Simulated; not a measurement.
# A ladder of settings on I-43d (COD entry) Si3N4, size series (28 atoms), part 2 of 3

Aim: see how far forces, energy, pressure and gap of I-43d (COD entry) Si3N4, size series (28 atoms) move when the settings change, and what each change costs. A setting counts as converged where the r.m.s. difference of forces stays under 1 % of the r.m.s. force.

Kohn-Sham DFT, PBE, PAW (set soft_2), plane waves.

So far. Step 4 (Γ point alone): Forces differ from the reference by 211 meV/Å r.m.s., 22 % of their size, far over a tolerance of 1 %; the energy by +99 meV/atom, the pressure by +1.5 GPa and the gap by +0.56 eV. The setting is coarser than the default on purpose. Step 5 (Functional LDA): Forces differ from the reference by 37 meV/Å r.m.s., 3.8 % of their size; the pressure by -9.6 GPa and the gap by -0.17 eV.

## Step 6: Support functions medium

The cell is solved in localised support functions. The level medium gives here a grid of 36×36×36 points and a radius of 3.39 Å.

This step: Kohn-Sham DFT, PBE, PAW (set soft_2), localised support functions (medium).

Contents of input.yaml:

```yaml
crystal:
  lattice:
    - [6.4747, 0.0, 0.0]
    - [0.0, 6.4747, 0.0]
    - [0.0, 0.0, 6.4747]
  atoms:
    [... the 28 atom lines of step 2 ...]
kpoints:
  mp_grid: { grid: [2, 2, 2] }
hamiltonian:
  xc: pbe
scf:
  occupations: { method: gaussian, width: 0.025 }
  eigensolver: { kind: { support_functions: { accuracy: medium } } }
  max_iter: 150
output:
  forces: true
  stress: true
  eigenvalues: true
```

On the command line:

```sh
dft run input.yaml --threads 4 --pin off --max-ram 8192MiB --backend cpu --events-out ev --progress --plain --runs-dir out
```

Numbers of over 12 decimals in the logs are rounded to 6 here.

Log:

```text
Warning: scf.eigensolver.kind.support_functions: disabling space-group detection — the functions' gradient is summed over unrotated k-points, so no spatial operation reduces the k-mesh or symmetrises the density; time reversal is kept, so that k and −k are solved as one point where they differ and the mesh holds both, and exact exchange and, on two spinor components, a DFT+U term hold to it where the run has them: [...]
settings of this run that can trade accuracy for cost: scf.eigensolver.kind.support_functions [...]
[...]
Crystal: 28 atoms, lattice volume = 271.431 Å³
Basis set: ecut = 420 eV, 5377 PW (Γ), exchange–correlation on 90×90×90 points (8 copies of the dense FFT grid, shifted against one another)
Bands: 77, of which v1, the nominal top of the filled ones, is band 64 counted from 1 (63 counted from 0)
Symmetry: 1 space group operations
k-points: 8
[...]
Eigensolver: Support functions (medium, 36×36×36 points, laid for a spacing of at most 0.212739 Å, radius 3.386488 Å, 2 species' potentials softened for the grid, 2 wholly corrected for its errors in the mean over positions, 2 with the egg-box correction, energy correction by stochastic trace)
[...]
SCF iter   1: F=—  HF=-13806.767211 eV  |F-HF|=—  |Δ(HF+E_count)|=         —  Δρ=1.50e-1  dr2=6.50e1  ethr=1.00e-1
[...]
SCF iter   8: F=—  HF=-13800.007510 eV  |F-HF|=—  |Δ(HF+E_count)|=   1.73e-3  Δρ=6.40e-5  dr2=4.57e-6  ethr=1.99e-8  κ⁻¹=8.6e-7(r=6)
SCF iter   9: F=-13800.008625 eV  HF=-13800.008625 eV  |F-HF|=2.48e-9  |Δ(HF+E_count)|=   1.12e-3  Δρ=1.16e-5  dr2=1.86e-7  ethr=3.57e-9
SCF 1 converged in 9 iterations: F = -13800.019733 eV  dr2 = 1.86e-7
[...]
SCF converged after 9 iterations
Stability not checked: this state was not tested for a lower state beside it, because the mixer in use, unlike msr1, does not test its closes by its own steps (another_mixer; see scf.mixing.algorithm and scf.lower_state_search)
Free energy (F): -13800.019733 eV
[...]
Internal energy: -13800.019733 eV  (E = F + TS)
E sigma→0 (E₀):  -13800.019733 eV
Fermi energy:    11.340010 eV
[...]
Σ components = -13800.019733   (vs F -13800.019733, Δ=0.00e0)
--- Forces (eV/Å), atoms counted from 1 ---
  atom   1  Si    -0.07357350    -1.43102972    -1.34112756
  atom   2  Si     0.55301734     0.16140464    -0.45389093
  atom   3  Si    -1.38772008     0.99892885    -0.74879952
  atom   4  Si    -0.85560770     0.77976733    -0.76424561
[...]
atom  28  N     -0.76978208    -0.90280935    -0.35514585
  max |Σ_I F_I| component: 1.68e-3 eV/Å
--- Stress (GPa, compression-positive) ---
        0.478760      -0.749393       1.256429
       -0.749392       3.422784      -0.699241
        1.256430      -0.699241       4.415135
  P = ⅓ Tr σ = 2.7722 GPa (27.722 kbar)
--- Band table (eV; the first three rows and the last of 8) ---
[...]
```

Run time: 50 s. Hardware: 4 threads of Arm Neoverse V2, shared host; peak memory 0.81 GiB.

The program notes that the band table was not solved further than the SCF left it and it switched symmetry off.

Keys that differ from the reference: support_functions.accuracy = "medium" and scf.max_iter = 150.

Forces differ from the reference by 0.51 meV/Å r.m.s., 0.053 % of their size, well within a tolerance of 1 %; the energy by -2.9 meV/atom and the pressure by +0.030 GPa. It took 50 s and 9 cycles; the reference's time can't be set against it, since the two runs asked for unlike analyses.

## Step 7: Functional r2SCAN (500 eV)

The meta-GGA r2SCAN uses the kinetic energy density as well as the density and its gradient. Besides, the cutoff goes from 420 to 500 eV.

This step: Kohn-Sham DFT, r2SCAN, PAW (set soft_2), plane waves.

input.yaml, the sections that differ from step 6:

```yaml
hamiltonian:
  xc: r2scan
scf:
  occupations: { method: gaussian, width: 0.025 }
output:
  forces: true
  stress: true
  populations: true
  dos:
    method: { smearing: { sigma: 0.08 } }
    de: 0.1
    projected: { site_lists: { "N": ["N"], Si: [Si] } }
  eigenvalues: true
# crystal, kpoints: as in step 6
```

Log:

```text
[...]
Crystal: 28 atoms, lattice volume = 271.431 Å³
Basis set: ecut = 500 eV, 6931 PW (Γ), exchange–correlation on 192×192×192 points (64 copies of the dense FFT grid, shifted against one another)
Bands: 92, of which v1, the nominal top of the filled ones, is band 64 counted from 1 (63 counted from 0)
Symmetry: 1 space group operations
[...]
k-points: 8
[...]
SCF iter   1: F=—  HF=-13857.136206 eV  |F-HF|=—  |Δ(HF+E_count)|=         —  Δρ=7.97e-3  dr2=1.57e-1  dr2_τ=3.06e0  ethr=1.77e-3  ⟨swp⟩=6.1  Hψ=3430  notcnv=0  defer=86
[...]
SCF iter   6: F=—  HF=-13857.946789 eV  |F-HF|=—  |Δ(HF+E_count)|=   2.95e-4  Δρ=3.16e-5  dr2=2.00e-6  dr2_τ=1.62e-7  ethr=1.01e-8  ⟨swp⟩=2.0  Hψ=1046  notcnv=0  defer=190
SCF iter   7: F=-13857.946790 eV  HF=-13857.946790 eV  |F-HF|=1.08e-8  |Δ(HF+E_count)|=   4.79e-7  Δρ=4.95e-6  dr2=6.78e-8  dr2_τ=6.83e-9  ethr=7.81e-11  ⟨swp⟩=13.0  Hψ=4528  notcnv=0
SCF 1 converged in 7 iterations: F = -13857.946790 eV  dr2 = 6.78e-8
[...]
SCF converged after 7 iterations
Free energy (F): -13857.946790 eV
[...]
Internal energy: -13857.946790 eV  (E = F + TS)
E sigma→0 (E₀):  -13857.946790 eV
Fermi energy:    11.406465 eV
[...]
Σ components = -13857.946790   (vs F -13857.946790, Δ=0.00e0)
--- Forces (eV/Å), atoms counted from 1 ---
  atom   1  Si    -0.03530784    -1.49816923    -1.36990365
  atom   2  Si     0.56200451     0.15185146    -0.42751074
  atom   3  Si    -1.40317556     1.01642967    -0.71648533
  atom   4  Si    -0.87638947     0.79288542    -0.78605854
[...]
atom  28  N     -0.83802302    -0.88790658    -0.41101837
  max |Σ_I F_I| component: 2.66e-5 eV/Å
--- Stress (GPa, compression-positive) ---
       -5.467042      -0.704255       1.185063
       -0.704260      -2.618108      -0.680577
        1.185056      -0.680573      -1.620162
  P = ⅓ Tr σ = -3.2351 GPa (-32.351 kbar)
--- Band table (eV; the first three rows and the last of 8) ---
[...]
--- Löwdin populations: 28 sites ---
  site symbol       q [e]
     0     Si      2.5171
     1     Si      2.5382
     2     Si      2.5272
[...]
27      N      5.9964
  spilling = 0.014086 (of n_electrons = 128.000000)
```

The job ended after 10 s (4 threads; peak memory 1.4 GiB; 39 s of CPU time).

Forces differ from the reference by 42 meV/Å r.m.s., 4.3 % of their size; the pressure by -6.0 GPa and the gap by +0.60 eV. It took 10 s and 7 cycles; the reference's time can't be set against it, since the two runs asked for unlike analyses.

## Step 8: Norm-conserving potentials (1240 eV)

The potentials are swapped, which tests an error that a higher cutoff doesn't remove. Both sets freeze the same number of core electrons. Besides, the cutoff goes from 420 to 1240 eV.

This step: Kohn-Sham DFT, PBE, norm-conserving pseudopotentials, plane waves.

input.yaml, as its differences from that of step 7:

```diff
@@ -10,3 +10,4 @@
 hamiltonian:
-  xc: r2scan
+  xc: pbe
+  pseudopotentials: { kind: nc }
 scf:
@@ -18,3 +19,3 @@
   dos:
-    method: { smearing: { sigma: 0.08 } }
+    method: { smearing: { sigma: 0.1 } }
     de: 0.1
```

Log:

```text
[...]
Crystal: 28 atoms, lattice volume = 271.431 Å³
Basis set: ecut = 1240 eV, 26961 PW (Γ), exchange–correlation on 150×150×150 points (8 copies of the dense FFT grid, shifted against one another)
Bands: 92, of which v1, the nominal top of the filled ones, is band 64 counted from 1 (63 counted from 0)
Symmetry: 1 space group operations
[...]
k-points: 8
[...]
SCF iter   1: F=—  HF=-6142.264109 eV  |F-HF|=—  |Δ(HF+E_count)|=         —  Δρ=1.66e-1  dr2=7.51e1  ethr=3.10e-3  ⟨swp⟩=6.8  Hψ=3494  notcnv=0  defer=42
[...]
SCF iter   8: F=—  HF=-6119.973120 eV  |F-HF|=—  |Δ(HF+E_count)|=   6.36e-4  Δρ=3.02e-5  dr2=2.08e-6  ethr=3.46e-9  ⟨swp⟩=2.0  Hψ=1104  notcnv=0  defer=190
SCF iter   9: F=-6119.973120 eV  HF=-6119.973120 eV  |F-HF|=3.67e-9  |Δ(HF+E_count)|=   2.50e-7  Δρ=3.69e-6  dr2=2.14e-8  ethr=7.81e-11  ⟨swp⟩=16.2  Hψ=5587  notcnv=0
SCF 1 converged in 9 iterations: F = -6119.973120 eV  dr2 = 2.14e-8
SCF converged after 9 iterations
Free energy (F): -6119.973120 eV
[...]
Internal energy: -6119.973120 eV  (E = F + TS)
E sigma→0 (E₀):  -6119.973120 eV
Fermi energy:    11.340903 eV
[...]
Σ components = -6119.973120   (vs F -6119.973120, Δ=0.00e0)
--- Forces (eV/Å), atoms counted from 1 ---
  atom   1  Si    -0.07621530    -1.44258502    -1.34669334
  atom   2  Si     0.56060897     0.17136940    -0.46085744
  atom   3  Si    -1.39649045     1.01537209    -0.76282768
  atom   4  Si    -0.86356954     0.78828765    -0.76507507
[...]
atom  28  N     -0.77864410    -0.91181331    -0.34961276
  max |Σ_I F_I| component: 2.36e-5 eV/Å
--- Stress (GPa, compression-positive) ---
        0.856054      -0.785468       1.275752
       -0.785468       3.856747      -0.700969
        1.275752      -0.700969       4.873593
  P = ⅓ Tr σ = 3.1955 GPa (31.955 kbar)
--- Band table (eV; the first three rows and the last of 8) ---
[...]
--- Löwdin populations: 28 sites ---
  site symbol       q [e]
     0     Si      2.5191
     1     Si      2.5420
     2     Si      2.5285
[...]
27      N      6.0049
  spilling = 0.013077 (of n_electrons = 128.000000)
```

Run time: 19 s. Hardware: 4 threads; peak memory 2.8 GiB; 75 s of CPU time.

Forces differ from the reference by 10.0 meV/Å r.m.s., 1.0 % of their size; the pressure by +0.45 GPa and the gap by -0.016 eV. It took 19 s and 9 cycles; the reference's time can't be set against it, since the two runs asked for unlike analyses.

## Step 9: Cutoff 500 eV

A higher cutoff tests whether the basis of the reference is converged. It goes from 420 to 500 eV.

This step: Kohn-Sham DFT, PBE, PAW (set soft_2), plane waves.

input.yaml, the sections that differ from step 8:

```yaml
hamiltonian:
  xc: pbe
output:
  forces: true
  stress: true
  populations: intrinsic
  dos:
    method: { smearing: { sigma: 0.15 } }
    de: 0.1
    projected: { site_lists: { "N": ["N"], Si: [Si] } }
  eigenvalues: true
basis:
  ecutwfc: "500 eV"
# crystal, kpoints, scf: as in step 8
```

Log:

```text
[...]
Crystal: 28 atoms, lattice volume = 271.431 Å³
Basis set: ecut = 500 eV, 6931 PW (Γ), exchange–correlation on 96×96×96 points (8 copies of the dense FFT grid, shifted against one another)
Bands: 92, of which v1, the nominal top of the filled ones, is band 64 counted from 1 (63 counted from 0)
Symmetry: 1 space group operations
[...]
k-points: 8
[...]
SCF iter   1: F=—  HF=-13799.996285 eV  |F-HF|=—  |Δ(HF+E_count)|=         —  Δρ=2.57e-3  dr2=8.51e-3  ethr=1.77e-3  ⟨swp⟩=6.0  Hψ=3343  notcnv=0  defer=81
[...]
SCF iter   6: F=—  HF=-13800.002118 eV  |F-HF|=—  |Δ(HF+E_count)|=   5.93e-7  Δρ=9.48e-6  dr2=1.78e-7  ethr=1.11e-9  ⟨swp⟩=2.8  Hψ=1029  notcnv=0  defer=141
SCF iter   7: F=-13800.002119 eV  HF=-13800.002119 eV  |F-HF|=1.51e-9  |Δ(HF+E_count)|=   5.41e-8  Δρ=2.07e-6  dr2=1.03e-8  ethr=7.81e-11  ⟨swp⟩=13.6  Hψ=3826  notcnv=0
SCF 1 converged in 7 iterations: F = -13800.002119 eV  dr2 = 1.03e-8
[...]
SCF converged after 7 iterations
Free energy (F): -13800.002119 eV
[...]
Internal energy: -13800.002119 eV  (E = F + TS)
E sigma→0 (E₀):  -13800.002119 eV
Fermi energy:    11.340266 eV
[...]
Σ components = -13800.002119   (vs F -13800.002119, Δ=0.00e0)
--- Forces (eV/Å), atoms counted from 1 ---
  atom   1  Si    -0.07448592    -1.43101362    -1.34099309
  atom   2  Si     0.55375538     0.16102580    -0.45338089
  atom   3  Si    -1.38676262     0.99815848    -0.74908441
  atom   4  Si    -0.85608486     0.77924412    -0.76451616
[...]
atom  28  N     -0.76957215    -0.90254365    -0.35520747
  max |Σ_I F_I| component: 1.40e-5 eV/Å
--- Stress (GPa, compression-positive) ---
        0.481043      -0.749047       1.256520
       -0.749046       3.422835      -0.698684
        1.256520      -0.698684       4.417369
  P = ⅓ Tr σ = 2.7737 GPa (27.737 kbar)
--- Band table (eV; the first three rows and the last of 8) ---
[...]
--- intrinsic populations: 28 sites ---
  site symbol       q [e]
     0     Si      2.5983
     1     Si      2.6191
     2     Si      2.6077
[...]
27      N      6.0482
  spilling = -0.000000 (of n_electrons = 128.000000)
```

Run time: 5.2 s. Hardware: 4 threads; peak memory 1 GiB; 20 s of CPU time.

Forces differ from the reference by 0.23 meV/Å r.m.s., 0.024 % of their size, well within a tolerance of 1 %; the energy by -2.3 meV/atom and the pressure by +0.031 GPa.

## Step 10: Support functions high

With localised support functions most steps grow linearly with size, though the diagonalisation grows faster unless the density matrix is cut; this run measures error and cost at this size. The level high gives here a grid of 48×48×48 points and a radius of 4.05 Å.

This step: Kohn-Sham DFT, PBE, PAW (set soft_2), localised support functions (high).

input.yaml, the sections that differ from step 9:

```yaml
scf:
  occupations: { method: gaussian, width: 0.025 }
  eigensolver: { kind: { support_functions: { accuracy: high } } }
  max_iter: 150
output:
  forces: true
  stress: true
  eigenvalues: true
# crystal, kpoints, hamiltonian: as in step 9
# basis: removed
```

Log:

```text
[...]
Crystal: 28 atoms, lattice volume = 271.431 Å³
Basis set: ecut = 420 eV, 5377 PW (Γ), exchange–correlation on 120×120×120 points (8 copies of the dense FFT grid, shifted against one another)
Bands: 77, of which v1, the nominal top of the filled ones, is band 64 counted from 1 (63 counted from 0)
Symmetry: 1 space group operations
k-points: 8
[...]
Eigensolver: Support functions (high, 48×48×48 points, laid for a spacing of at most 0.171373 Å, radius 4.053006 Å, 1 species' potentials softened for the grid, 2 wholly corrected for its errors in the mean over positions, 2 with the egg-box correction, energy correction by stochastic trace)
[...]
SCF iter   1: F=—  HF=-13807.102861 eV  |F-HF|=—  |Δ(HF+E_count)|=         —  Δρ=1.52e-1  dr2=6.63e1  ethr=1.00e-1
[...]
SCF iter  14: F=—  HF=-13800.019546 eV  |F-HF|=—  |Δ(HF+E_count)|=   1.39e-4  Δρ=2.28e-6  dr2=1.38e-8  ethr=1.00e-12  κ⁻¹=8.1e-8(r=7)
SCF iter  15: F=-13800.019591 eV  HF=-13800.019591 eV  |F-HF|=1.58e-9  |Δ(HF+E_count)|=   4.55e-5  Δρ=1.87e-6  dr2=8.89e-9  ethr=1.00e-12
SCF 1 converged in 15 iterations: F = -13800.020673 eV  dr2 = 8.89e-9
[...]
SCF converged after 15 iterations
[...]
Free energy (F): -13800.020673 eV
[...]
Internal energy: -13800.020673 eV  (E = F + TS)
E sigma→0 (E₀):  -13800.020673 eV
Fermi energy:    11.339992 eV
[...]
Σ components = -13800.020673   (vs F -13800.020673, Δ=0.00e0)
--- Forces (eV/Å), atoms counted from 1 ---
  atom   1  Si    -0.07436614    -1.43074344    -1.34081064
  atom   2  Si     0.55359865     0.16082832    -0.45311872
  atom   3  Si    -1.38651623     0.99799442    -0.74869790
  atom   4  Si    -0.85586905     0.77897048    -0.76445237
[...]
atom  28  N     -0.76963650    -0.90227431    -0.35535871
  max |Σ_I F_I| component: 1.28e-4 eV/Å
--- Stress (GPa, compression-positive) ---
        0.459201      -0.748472       1.255894
       -0.748471       3.400069      -0.698629
        1.255895      -0.698629       4.394063
  P = ⅓ Tr σ = 2.7511 GPa (27.511 kbar)
--- Band table (eV; the first three rows and the last of 8) ---
[...]
```

It took 2.5 min on 4 threads; peak memory 2 GiB; 9.7 min of CPU time.

Keys that differ from the reference: support_functions.accuracy = "high" and scf.max_iter = 150.

Forces differ from the reference by 0.28 meV/Å r.m.s., 0.029 % of their size, well within a tolerance of 1 %; the energy by -3.0 meV/atom. It took 2.5 min and 15 cycles; the reference's time can't be set against it, since the two runs asked for unlike analyses.

## Step 11: A changed input

A doubtful change is made on purpose, to see how the program answers.

This step: Kohn-Sham DFT, gga, PAW (set soft_2), plane waves.

input.yaml, the sections that differ from step 10:

```yaml
hamiltonian:
  xc: gga
scf:
  occupations: { method: gaussian, width: 0.025 }
  max_iter: 60
output:
  forces: true
# crystal, kpoints: as in step 10
```

Log:

```text
Error: YAML parse error: error: line 38 column 7: hamiltonian.xc: unknown variant `gga`, expected one of `lda`, `lda-pw`, `pw92`, `pbe`, `pbesol`, `rpbe`, `revpbe`, `blyp`, `pbe0`, `revpbe0`, `b3lyp`, `b3lyp5`, `hse06`, `wpbeh`, `hiss`, `lc_wpbe`, `cam_b3lyp`, `hf`, `r2scan`, `r2scanh`, `r2scan0`, `r2scan50`
  --> <input>:38:7
   |
36 |   mp_grid: { grid: [2, 2, 2] }
37 | hamiltonian:
38 |   xc: gga
   |       ^ hamiltonian.xc: unknown variant `gga`, expected one of `lda`, `lda-pw`, `pw92`, `pbe`, `pbesol`, `rpbe`, `revpbe`, `blyp`, `pbe0`, `revpbe0`, `b3lyp`, `b3lyp5`, `hse06`, `wpbeh`, `hiss`, `lc_wpbe`, `cam_b3lyp`, `hf`, `r2scan`, `r2scanh`, `r2scan0`, `r2scan50`
39 | scf:
40 |   occupations: { method: gaussian, width: 0.025 }
   |
```

It took 0.02 s on 4 threads; peak memory 0.021 GiB.

The run ended with an error.

The program's message: “Error: YAML parse error: error: line 38 column 7: hamiltonian.xc: unknown variant `gga`, expected one of `lda`, `lda-pw`, `pw92`, `pbe`, `pbesol`, `rpbe`, `revpbe`, `blyp`, `pbe0`, `revpbe0`, `b3lyp`, …”

The fault in the input: an unknown functional (hamiltonian.xc = "gga"). The fix is to type the functional by a name that the program lists.

## Step 12: All settings compared

Each row is set against the plane-wave reference (Kohn-Sham DFT, PBE, PAW (set soft_2), plane waves; r.m.s. force component 0.960 eV/Å). Energies are set beside the reference only for runs with its functional, potentials and electron count. The program adds a Pulay correction for the finite basis to its stress, so pressure follows the cutoff otherwise than in a code without one. Times are for 4 threads of Arm Neoverse V2, shared host. The reference's time includes the DOS, ELF and grids, which some other runs skip.

```tsv
run	Δ force, r.m.s. (meV/Å)	share of r.m.s. force (%)	Δ energy (meV/atom)	Δ pressure (GPa)	Δ gap (eV)	cycles	time	host memory (GiB)
reference	-	-	-	-	-	7	4.7 s	0.90
k-mesh 3×3×3	2.46	0.256	-0.578	0.0105	0.0636	7	14 s	0.89
Γ point alone	211	22.0	99.1	1.52	0.562	7	1.4 s	0.36
functional LDA	36.5	3.80	-	-9.60	-0.171	7	4.3 s	0.83
support functions medium	0.512	0.0533	-2.93	0.0296	-3.0e-4	9	50 s	0.81
functional r2SCAN (500 eV)	41.6	4.34	-	-5.98	0.596	7	10 s	1.4
norm-conserving potentials (1240 eV)	9.99	1.04	-	0.453	-0.0164	9	19 s	2.8
cutoff 500 eV	0.233	0.0243	-2.30	0.0311	-2.0e-4	7	5.2 s	1.0
support functions high	0.28	0.0292	-2.96	0.0084	-1.0e-4	15	2.5 min	2
```

[end of part 2 of 3]

[Logs are printed without paths, hosts, clocks, repeated set-up lines and the standing remarks that a program may print on its own settings, such as how far it seeks lower states.]

[Hosts, paths, dates, database ids (printed as entryN), source tags and the programs' standing remarks are cut or masked in the printed files.]
